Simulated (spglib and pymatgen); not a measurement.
A powder of Cs₂NaNdBr₆ is cubic.

Simulated powder pattern, Ag Kα, λ = 0.560885 Å (kinematic, ideal powder, no thermal factors, no anomalous dispersion; the 18 strongest lines at most, above 1 %, up to 2θ = 30°):

| 2θ (°) | I/Imax (%) |
|---|---|
| 4.77 | 17 |
| 7.79 | 37 |
| 9.14 | 10.0 |
| 9.55 | 78 |
| 11.03 | 100 |
| 13.52 | 19 |
| 15.63 | 79 |
| 17.48 | 9.7 |
| 18.34 | 40 |
| 19.17 | 30 |
| 20.72 | 12 |
| 22.17 | 14 |
| 23.53 | 6.0 |
| 24.18 | 18 |
| 24.82 | 41 |
| 27.24 | 30 |
| 28.37 | 6.6 |
| 28.92 | 14 |

**Question.** Index the lines and give the lattice centring and cell parameters.

**Answer.** Centring F, a = 11.6705 Å, b = 11.6705 Å, c = 11.6705 Å, α = 90.00°, β = 90.00°, γ = 90.00°. Lines: 4.77° (111), 7.79° (220), 9.14° (311), 9.55° (222), 11.03° (400), 13.52° (422), 15.63° (440), 17.48° (620), 18.34° (622), 19.17° (444), 20.72° (642), 22.17° (800), 23.53° (822)+(660), 24.18° (662), 24.82° (840), 27.24° (844), 28.37° (862)+(10 2 0), 28.92° (10 2 2)+(666). The structure behind the pattern has space group Fm-3m (No. 225); the lines alone need not fix it.

The structure is the DFT-relaxed one (GGA, GGA+U or r2SCAN) of Materials Project entry mp-1112145. By spglib and pymatgen, symprec 0.01 Å.
